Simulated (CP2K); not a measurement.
CP2K 2026.2, DFT, PBE, Gaussian and plane waves, DZVP-MOLOPT bases, GTH-PBE potentials: SnPbSe2, atoms displaced (from the phase in space group 166, mp-1218938), 4 atoms. Basis and mesh were picked for this test and aren't claimed converged.

```json
{
 "cell": "7.47, 7.47, 7.47 Å; 33.6, 33.6, 33.6°",
 "distance_to_the_nearest_atom": "2.95 to 3.01 Å",
 "task": "scf",
 "basis": "Se=DZVP-MOLOPT-SR-GTH-q6 Sn=DZVP-MOLOPT-SR-GTH-q4 Pb=DZVP-MOLOPT-SR-GTH-q4",
 "GLOBAL/RUN_TYPE": "ENERGY_FORCE",
 "GLOBAL/PRINT_LEVEL": "LOW",
 "QS/METHOD": "GPW",
 "QS/EPS_DEFAULT": "1e-12",
 "MGRID/CUTOFF": "280 Ry",
 "MGRID/REL_CUTOFF": "50 Ry",
 "SCF/SCF_GUESS": "ATOMIC",
 "SCF/EPS_SCF": "1e-06",
 "SCF/MAX_SCF": "150",
 "SCF/DIAGONALIZATION/ALGORITHM": "STANDARD",
 "SCF/ADDED_MOS": "6",
 "SCF/SMEAR/METHOD": "FERMI_DIRAC",
 "SCF/SMEAR/ELECTRONIC_TEMPERATURE": "[K] 300",
 "KPOINTS/SCHEME": "MONKHORST-PACK 6 6 6",
 "KPOINTS/GAMMA_CENTERED": "T",
 "GLOBAL/PREFERRED_DIAG_LIBRARY": "ELPA (default)",
 "MGRID/NGRIDS": "4 (default)",
 "basis_functions": "52"
}
```

Settings of this run: SCF/MIXING/METHOD = KERKER_MIXING, SCF/MIXING/ALPHA = 0.4, SCF/MIXING/NBUFFER = 8, SCF/MIXING/BETA = 0.5, SCF/MIXING/NMIXING = 2; 2 ranks.

| step | method | convergence | change of energy (Ha) |
|---|---|---|---|
| 1 | NoMix/Diag. | 0.41140228 | -2.60E+01 |
| 2 | Kerker/Diag. | 0.13000774 | 3.76E-01 |
| 3 | Kerker/Diag. | 0.02970830 | -3.57E-01 |
| 4 | Kerker/Diag. | 0.00614914 | -4.92E-02 |
| 5 | Kerker/Diag. | 0.00210563 | 9.97E-03 |
| 6 | Kerker/Diag. | 0.00134116 | 1.47E-02 |
| 7 | Kerker/Diag. | 0.00085423 | 1.09E-02 |
| 8 | Kerker/Diag. | 0.00054496 | 7.19E-03 |
| 9 | Kerker/Diag. | 0.00034844 | 4.55E-03 |
| 10 | Kerker/Diag. | 0.00022112 | 2.84E-03 |
| 11 | Kerker/Diag. | 0.00013992 | 1.77E-03 |
| 12 | Kerker/Diag. | 0.00008879 | 1.10E-03 |
| 13 | Kerker/Diag. | 0.00005597 | 6.81E-04 |
| 14 | Kerker/Diag. | 0.00003506 | 4.21E-04 |
| 15 | Kerker/Diag. | 0.00002199 | 2.60E-04 |
| 16 | Kerker/Diag. | 0.00001382 | 1.60E-04 |
| 17 | Kerker/Diag. | 0.00000869 | 9.86E-05 |
| 18 | Kerker/Diag. | 0.00000546 | 6.05E-05 |
| 19 | Kerker/Diag. | 0.00000344 | 3.70E-05 |
| 20 | Kerker/Diag. | 0.00000216 | 2.26E-05 |
| 21 | Kerker/Diag. | 0.00000135 | 1.37E-05 |
| 22 | Kerker/Diag. | 0.00000085 | 8.31E-06 |

It converged after 22 SCF steps.

Problem. The cycle is slow. Which setting should be changed?

Solution. This is not unique; one that fits is SCF/MIXING/METHOD = PULAY_MIXING (9 SCF steps) or SCF/MIXING/METHOD = BROYDEN_MIXING (11 SCF steps), all else kept. The other changes of this size gave: SCF/MIXING/METHOD = MULTISECANT_MIXING (not converged). The first change moves the result by: energy under 0.001 meV/atom, forces (largest component) 0.0010 meV/Å. Counts are of single runs.
